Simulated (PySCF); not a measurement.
Gas-phase reaction: VOF₃ + 2 F = VF₅ + O

Energies from PySCF, thermal terms from the rigid-rotor harmonic-oscillator model, ideal gas at 1 bar. † marks an energy on the PBE0/def2-TZVP geometry and frequencies; other levels use their own. CCSD(T) freezes the core. 6-31G* has spherical d functions here. Open shells (unrestricted): F (multiplicity 2, electronic degeneracy 6), O (multiplicity 3, electronic degeneracy 9); the rest are closed-shell singlets. Spin-orbit splitting is ignored; it lowers the true energy and changes the entropy of F, O. B3LYP is the form with VWN-RPA correlation. CCSD(T) isn't extrapolated to the basis-set limit; its ΔH°(298 K) is -81.1 kJ in def2-SVP and -122.9 kJ in def2-TZVPP. The harmonic model lacks anharmonicity and excited electronic states, which grow with temperature; levels with a mode under 35 cm⁻¹ are left out. Soft modes under 120 cm⁻¹ make the harmonic entropy rough for VF₅. Warning, large T1 diagnostic: VF₅, VOF₃ (CCSD(T)/def2-TZVPP†).

ΔH° and ΔS° at 298 K: B3LYP/6-31G* -193 kJ, -138 J/K; B3LYP/def2-TZVP† -166 kJ, -138 J/K; BLYP/def2-TZVP† -189 kJ, -138 J/K; CCSD(T)/def2-TZVPP† -123 kJ, -138 J/K; PBE/def2-SVP -203 kJ, -137 J/K.

**Question.** With the heat capacities included, give log10 K (1 bar) at 500, 600, 800, 1400, 1600 K from B3LYP/6-31G*, B3LYP/def2-TZVP†, BLYP/def2-TZVP†, CCSD(T)/def2-TZVPP†, PBE/def2-SVP.

**Answer.** 
```csv
T (K),B3LYP/6-31G*,B3LYP/def2-TZVP†,BLYP/def2-TZVP†,CCSD(T)/def2-TZVPP†,PBE/def2-SVP
500,13.0,10.1,12.5,5.7,14.1
600,9.6,7.2,9.3,3.5,10.5
800,5.5,3.7,5.2,0.9,6.1
1400,0.1,-0.9,0.0,-2.5,0.5
1600,-0.8,-1.7,-0.9,-3.0,-0.4
```
